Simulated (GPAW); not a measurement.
How far to go with shifted k-point meshes: CsI (P4mm, 2 atoms in the cell)

```
CsI
1.0
    4.55629     0.00000     0.00000
    0.00000     4.55629     0.00000
    0.00000     0.00000     4.55629
Cs I
1 1
Direct
  0.00000   0.00000   0.01097
  0.50000   0.50000   0.50000
```

Method of the run: PBEsol, GPAW PAW datasets PBEsol (made by gpaw-setup) (plane waves; GPAW).

Base settings: mode = pw; ecut = 550 eV; xc = PBEsol; kpts = 3 3 3; mesh shift (steps) = 0 0 0; occupations.name = fermi-dirac; occupations.width = 0.01 eV; nbands = -4; convergence.bands = -2; symmetry.symmorphic = false.

In this ladder: kpts_shift = 0.5 0.5 0.5.

Only quantities that move along the ladder and can be compared are tabulated.

The count of work is k-points × plane waves × bands × iterations; it is no time. Core times come from one kind of shared machine, to one figure; runs under 30 s give none.

The starting cell has typed, rounded lattice constants, without a prior relaxation at this level. Its lattice was rescaled by up to half a per cent. One atom was moved a little off its site on purpose.

| kpts | free energy less the last step's (meV/atom) | pressure (GPa) | largest difference of a force vector from the last step's (eV/Å) | count of work / last | core time / last (rough) |
|---|---|---|---|---|---|
| 1 1 1 | -2089.67 | -16.88 | 0.092 | 0.0033 | – |
| 2 2 2 | -97.32 | -1.06 | 0.011 | 0.0047 | – |
| 3 3 3 | -10.18 | -0.43 | 0.002 | 0.016 | – |
| 4 4 4 | -1.52 | -0.35 | 0.000 | 0.017 | – |
| 5 5 5 | -0.24 | -0.34 | 0.000 | 0.060 | – |
| 6 6 6 | -0.04 | -0.33 | 0.000 | 0.071 | – |
| 7 7 7 | -0.01 | -0.33 | 0.000 | 0.13 | – |
| 8 8 8 | 0.00 | -0.33 | 0.000 | 0.13 | – |
| 9 9 9 | 0.00 | -0.33 | 0.000 | 0.28 | 0.5 |
| 10 10 10 | 0.00 | -0.33 | 0.000 | 0.28 | 0.5 |
| 11 11 11 | 0.00 | -0.33 | 0.000 | 0.44 | 0.7 |
| 12 12 12 | 0.00 | -0.33 | 0.000 | 0.42 | 0.6 |
| 13 13 13 | 0.00 | -0.33 | 0.000 | 0.74 | 1 |
| 14 14 14 | 0.00 | -0.33 | 0.000 | 0.74 | 0.8 |
| 16 16 16 | 0.00 | -0.33 | 0.000 | 1.0 | 1 |

Coarsest kpts that holds the forces within 0.005 eV/Å of the last step, with all finer ones: 3 3 3, at 0.016 of the last step's count of work; the step before is off by 0.011 eV/Å.

Coarsest kpts that holds the pressure within 0.05 GPa of the last step, with all finer ones: 4 4 4, at 0.017 of the last step's count of work; the step before is off by 0.10 GPa.

Coarsest kpts that holds the free energy within 0.5 meV/atom of the last step, with all finer ones: 5 5 5, at 0.060 of the last step's count of work; the step before is off by 1.5 meV/atom.
